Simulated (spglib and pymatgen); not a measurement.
Simulated powder pattern, Co Kα, λ = 1.79026 Å (kinematic, ideal powder, no thermal factors, no anomalous dispersion; the 14 strongest lines at most, above 1 %, up to 2θ = 90°):

```json
[
 {"2θ (°)": "12.31", "I/Imax (%)": "19"},
 {"2θ (°)": "31.81", "I/Imax (%)": "82"},
 {"2θ (°)": "32.11", "I/Imax (%)": "89"},
 {"2θ (°)": "32.30", "I/Imax (%)": "100"},
 {"2θ (°)": "32.57", "I/Imax (%)": "81"},
 {"2θ (°)": "35.95", "I/Imax (%)": "59"},
 {"2θ (°)": "37.76", "I/Imax (%)": "43"},
 {"2θ (°)": "38.31", "I/Imax (%)": "41"},
 {"2θ (°)": "52.49", "I/Imax (%)": "21"},
 {"2θ (°)": "53.17", "I/Imax (%)": "22"},
 {"2θ (°)": "53.75", "I/Imax (%)": "23"},
 {"2θ (°)": "53.92", "I/Imax (%)": "18"},
 {"2θ (°)": "54.86", "I/Imax (%)": "18"},
 {"2θ (°)": "54.91", "I/Imax (%)": "20"}
]
```

Problem. To which candidate does the pattern belong?
(A) Dy2TeO6, P2₁2₁2₁ (No. 19), a = 5.2533 Å, b = 9.0558 Å, c = 9.9130 Å, α = β = γ = 90.00°
(B) Ca(DyTe2)2, P2/m (No. 10), a = 7.5340 Å, b = 4.4063 Å, c = 7.7181 Å, α = γ = 90.00°, β = 107.94°
(C) Fe2TeO5, P2₁/c (No. 14), a = 7.7770 Å, b = 5.0421 Å, c = 10.9544 Å, α = γ = 90.00°, β = 102.99°
(D) Dy2Te5O13, P-1 (No. 2), a = 6.9616 Å, b = 8.6428 Å, c = 10.5686 Å, α = 88.95°, β = 86.87°, γ = 74.94°

Solution. D, Dy2Te5O13, P-1 (No. 2), a = 6.9616 Å, b = 8.6428 Å, c = 10.5686 Å, α = 88.95°, β = 86.87°, γ = 74.94°

Other candidates: Fe2TeO5, DFT-relaxed, Materials Project mp-560112; Ca(DyTe2)2, DFT-relaxed, Materials Project mp-1227401; Dy2TeO6, DFT-relaxed, Materials Project mp-768313.

Structure: Materials Project mp-555940, relaxed with DFT. By spglib and pymatgen, symprec 0.01 Å.
